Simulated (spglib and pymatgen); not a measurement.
This cell was written in a non-standard basis with a shifted origin.

```
NdCo4B
1.0
    2.54981     4.41639     0.00000
    5.09961     0.00000     0.00000
   -2.54981     4.41639    -6.83573
B Co Nd
2 8 2
Direct
  0.18645   0.36769   0.66135
  0.85312   0.03436   0.66135
  0.68645   0.86769   0.16135
  0.30926   0.41156   0.87188
  0.35312   0.53436   0.16135
  0.23032   0.49050   0.45082
  0.73032   0.99050   0.45082
  0.23032   0.99050   0.45082
  0.80926   0.41156   0.87188
  0.80926   0.91156   0.87188
  0.01979   0.20103   0.16135
  0.51979   0.70103   0.66135
```

Task: Reduce this cell to its standard setting and name the space group.

Result: Hexagonal, point group 6/mmm, Pearson symbol hP12; the primitive cell holds 12 atoms. Sites, in one of the equivalent choices of origin:

Space group P6/mmm (No. 191); a = b = 5.0996 Å, c = 6.8357 Å, α = β = 90.00°, γ = 120.00°

```json
[
 {"atom": "Nd", "site": "1a", "symmetry": "6/mmm", "x": "0.0000", "y": "0.0000", "z": "0.0000"},
 {"atom": "Nd", "site": "1b", "symmetry": "6/mmm", "x": "0.0000", "y": "0.0000", "z": "0.5000"},
 {"atom": "Co", "site": "2c", "symmetry": "-6m2", "x": "0.3333", "y": "0.6667", "z": "0.0000"},
 {"atom": "Co", "site": "6i", "symmetry": "2mm", "x": "0.5000", "y": "0.5000", "z": "0.2895"},
 {"atom": "B", "site": "2d", "symmetry": "-6m2", "x": "0.3333", "y": "0.6667", "z": "0.5000"}
]
```

The structure is the DFT-relaxed one (GGA, GGA+U or r2SCAN) of Materials Project entry mp-3689. Analysis: spglib and pymatgen, 0.01 Å.
